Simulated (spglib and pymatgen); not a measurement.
Space group F-43m (No. 216); a = 14.160 Å, b = 14.160 Å, c = 14.160 Å, α = 90.00°, β = 90.00°, γ = 90.00°

| atom | site | symmetry | x | y | z |
|---|---|---|---|---|---|
| Nd | 16e | .3m | 0.4042 | 0.4042 | 0.4042 |
| Nd | 24g | 2.mm | 0.2500 | 0.2500 | 0.5615 |
| Nd | 24f | 2.mm | 0.0000 | 0.0000 | 0.1888 |
| Mg | 16e | .3m | 0.1714 | 0.1714 | 0.1714 |
| Ir | 16e | .3m | 0.6087 | 0.6087 | 0.6087 |

**Question.** Decompose the zone-centre vibrations into irreducible representations and say which are IR or Raman active.

**Answer.** Point group -43m, 24 atoms in the primitive cell, 72 modes. Γ = 5A1 + 5E + 7T1 + 12T2. Acoustic: T2. IR active: 11T2. Raman active: 5A1 + 5E + 11T2. Silent: 7T1. (Labels as in phonopy's character tables, standard setting.)

The structure is the DFT-relaxed one (GGA, GGA+U or r2SCAN) of Materials Project entry mp-567342. Worked out with spglib and pymatgen to 0.01 Å.
